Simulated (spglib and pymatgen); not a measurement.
Space group C2/m (No. 12); a = 14.761 Å, b = 3.472 Å, c = 9.321 Å, α = γ = 90.00°, β = 107.21°

| atom | site | symmetry | x | y | z |
|---|---|---|---|---|---|
| Ge | 4i | m | 0.0841 | 0.0000 | 0.3007 |
| Pd | 4i | m | 0.3900 | 0.0000 | 0.0292 |
| S | 4i | m | 0.3725 | 0.0000 | 0.5436 |
| S | 4i | m | 0.1711 | 0.0000 | 0.1405 |
| S | 4i | m | 0.0739 | 0.0000 | 0.7950 |

Question: List the strongest reflections for Cu Kα1 radiation (λ = 1.54056 Å).

Answer: Simulated powder pattern, Cu Kα1, λ = 1.54056 Å (kinematic, ideal powder, no thermal factors, no anomalous dispersion; the 30 strongest lines at most, above 1 %, up to 2θ = 90°):

```json
[
 {"2θ (°)": "9.93", "d (Å)": "8.904", "I/Imax (%)": "100", "hkl": "(001)"},
 {"2θ (°)": "12.55", "d (Å)": "7.050", "I/Imax (%)": "31", "hkl": "(200)"},
 {"2θ (°)": "13.51", "d (Å)": "6.550", "I/Imax (%)": "20", "hkl": "(-2 0 1)"},
 {"2θ (°)": "18.20", "d (Å)": "4.870", "I/Imax (%)": "7.8", "hkl": "(201)"},
 {"2θ (°)": "20.18", "d (Å)": "4.397", "I/Imax (%)": "36", "hkl": "(-2 0 2)"},
 {"2θ (°)": "24.23", "d (Å)": "3.670", "I/Imax (%)": "9.8", "hkl": "(-4 0 1)"},
 {"2θ (°)": "25.24", "d (Å)": "3.525", "I/Imax (%)": "71", "hkl": "(400)"},
 {"2θ (°)": "27.21", "d (Å)": "3.275", "I/Imax (%)": "49", "hkl": "(-4 0 2)"},
 {"2θ (°)": "28.95", "d (Å)": "3.081", "I/Imax (%)": "32", "hkl": "(111)+(-2 0 3)"},
 {"2θ (°)": "30.08", "d (Å)": "2.968", "I/Imax (%)": "6.8", "hkl": "(003)"},
 {"2θ (°)": "32.13", "d (Å)": "2.784", "I/Imax (%)": "39", "hkl": "(-1 1 2)"},
 {"2θ (°)": "33.19", "d (Å)": "2.697", "I/Imax (%)": "15", "hkl": "(-4 0 3)"},
 {"2θ (°)": "34.46", "d (Å)": "2.600", "I/Imax (%)": "72", "hkl": "(112)"},
 {"2θ (°)": "38.27", "d (Å)": "2.350", "I/Imax (%)": "9.8", "hkl": "(600)"},
 {"2θ (°)": "40.07", "d (Å)": "2.249", "I/Imax (%)": "11", "hkl": "(-5 1 1)"},
 {"2θ (°)": "41.03", "d (Å)": "2.198", "I/Imax (%)": "7.8", "hkl": "(312)"},
 {"2θ (°)": "41.55", "d (Å)": "2.172", "I/Imax (%)": "9.1", "hkl": "(-5 1 2)"},
 {"2θ (°)": "44.82", "d (Å)": "2.021", "I/Imax (%)": "10.0", "hkl": "(511)"},
 {"2θ (°)": "47.51", "d (Å)": "1.912", "I/Imax (%)": "43", "hkl": "(-3 1 4)"},
 {"2θ (°)": "49.64", "d (Å)": "1.835", "I/Imax (%)": "17", "hkl": "(-8 0 2)"},
 {"2θ (°)": "50.47", "d (Å)": "1.807", "I/Imax (%)": "36", "hkl": "(512)"},
 {"2θ (°)": "50.68", "d (Å)": "1.800", "I/Imax (%)": "13", "hkl": "(114)"},
 {"2θ (°)": "52.48", "d (Å)": "1.742", "I/Imax (%)": "6.9", "hkl": "(710)"},
 {"2θ (°)": "52.69", "d (Å)": "1.736", "I/Imax (%)": "17", "hkl": "(020)"},
 {"2θ (°)": "58.25", "d (Å)": "1.583", "I/Imax (%)": "14", "hkl": "(-7 1 4)"},
 {"2θ (°)": "59.29", "d (Å)": "1.557", "I/Imax (%)": "11", "hkl": "(420)"},
 {"2θ (°)": "59.71", "d (Å)": "1.547", "I/Imax (%)": "7.4", "hkl": "(-2 0 6)"},
 {"2θ (°)": "60.30", "d (Å)": "1.534", "I/Imax (%)": "9.0", "hkl": "(-4 2 2)"},
 {"2θ (°)": "63.04", "d (Å)": "1.473", "I/Imax (%)": "7.7", "hkl": "(-9 1 1)"},
 {"2θ (°)": "75.30", "d (Å)": "1.261", "I/Imax (%)": "9.5", "hkl": "(-8 2 2)"}
]
```

Coordinates from mp-541785 of the Materials Project (computed, not measured). Worked out with spglib and pymatgen to 0.01 Å.
